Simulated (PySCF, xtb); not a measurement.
CF3I, SMILES FC(F)(F)I (connectivity only; charge and spin as stated), charge +1, multiplicity 2.

The structure is a stationary point at PBE0-D3(BJ)/def2-SVP. The geometry has at least one imaginary mode, so it is a saddle point at that level. The spin state was assumed, not searched. The def2 effective core potentials stand for the cores of I; spin–orbit coupling is left out.

Method: IEF-PCM-B3LYP/def2-SVP run with PySCF.

The values are the electrostatic part of the solvation free energy, E(continuum) − E(gas) at the gas-phase geometry, in a cavity of scaled van der Waals radii (PySCF's table); cavitation and dispersion terms are not included.

```
solvent                    ε  ΔG(elec) (kcal/mol)
---------------------  -----  -------------------
water                  78.36                -61.6
N,N-dimethylformamide  37.22                -60.7
acetone                20.49                    …
```

### Question
What belongs in the gaps? (Estimate from the structure and the level; the computed values follow.)

### Answer

- acetone, ΔG(elec) (kcal/mol): -59.2

For comparison, GFN2-xTB/ALPB(water) (xtb, at the GFN2-xTB geometry, all terms of that model) gives -51.5 kcal/mol.
